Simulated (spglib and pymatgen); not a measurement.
## Zr₉NiMo₄ in P6₃/mmc

Space group P6₃/mmc (No. 194); a = 8.838 Å, b = 8.838 Å, c = 8.398 Å, α = 90.00°, β = 90.00°, γ = 120.00°

```csv
atom,site,symmetry,x,y,z
Zr,12k,.m.,0.1990,0.3981,0.0557
Zr,6h,mm2,0.5411,0.0822,0.2500
Ni,2c,-6m2,0.3333,0.6667,0.2500
Mo,6h,mm2,0.2199,0.1100,0.2500
Mo,2a,-3m.,0.0000,0.0000,0.0000
```

**Question.** How many optical modes are there at Γ, of which symmetry, and which show in IR and Raman spectra?

**Answer.** Point group 6/mmm, 28 atoms in the primitive cell, 84 modes. Γ = 4A1g + 3A2g + 5B1g + B2g + 5E1g + 8E2g + A1u + 6A2u + 3B1u + 5B2u + 9E1u + 6E2u. Acoustic: A2u + E1u. IR active: 5A2u + 8E1u. Raman active: 4A1g + 5E1g + 8E2g. Silent: 3A2g + 5B1g + B2g + A1u + 3B1u + 5B2u + 6E2u. (Labels as in phonopy's character tables, standard setting.)

Coordinates from mp-1193397 of the Materials Project (computed, not measured). By spglib and pymatgen, symprec 0.01 Å.
